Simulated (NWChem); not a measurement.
[CH3][Zr]([CH3])=[NH] (C2H7NZr), optimised at PBE0/def2-SVP with NWChem:

```
Item                         Value
---------------------------  -----
highest occupied level (eV)  -6.45
orbital gap (eV)              4.52
dipole (D)                    3.83
```

One or both are not confirmed as a minimum by frequencies. def2 effective core potentials on Zr; no spin-orbit coupling.

Problem. One Zr atom is replaced by Ti, giving [CH3][Ti]([CH3])=[NH] (C2H7NTi), optimised at the same level. How do these values move?

Solution. 
| quantity | new value | change |
|---|---|---|
| highest occupied level (eV) | -6.72 | -0.27 |
| orbital gap (eV) | 4.96 | +0.44 |
| dipole (D) | 2.71 | -1.12 |
